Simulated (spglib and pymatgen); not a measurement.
**Na$_{2}$Mn$_{2}$S$_{3}$ in C2/c**

Space group C2/c (No. 15); a = 14.851 Å, b = 13.325 Å, c = 6.919 Å, α = γ = 90.00°, β = 117.02°

```
atom  site  symmetry       x       y       z
----  ----  --------  ------  ------  ------
Na      8f         1  0.0982  0.0865  0.1283
Na      4e         2  0.0000  0.2815  0.2500
Na      4e         2  0.0000  0.5712  0.2500
Mn      8f         1  0.3199  0.2363  0.2452
Mn      8f         1  0.2093  0.4265  0.2974
S       8f         1  0.1139  0.1136  0.5468
S       8f         1  0.1371  0.2818  0.0553
S       8f         1  0.1429  0.5754  0.0643
```

**Question.** How many optical modes are there at Γ, of which symmetry, and which show in IR and Raman spectra?

**Answer.** Point group 2/m, 28 atoms in the primitive cell, 84 modes. Γ = 20Ag + 22Bg + 20Au + 22Bu. Acoustic: Au + 2Bu. IR active: 19Au + 20Bu. Raman active: 20Ag + 22Bg. Silent: none. (Labels as in phonopy's character tables, standard setting.)

Structure: Materials Project mp-28079, relaxed with DFT. By spglib and pymatgen, symprec 0.01 Å.
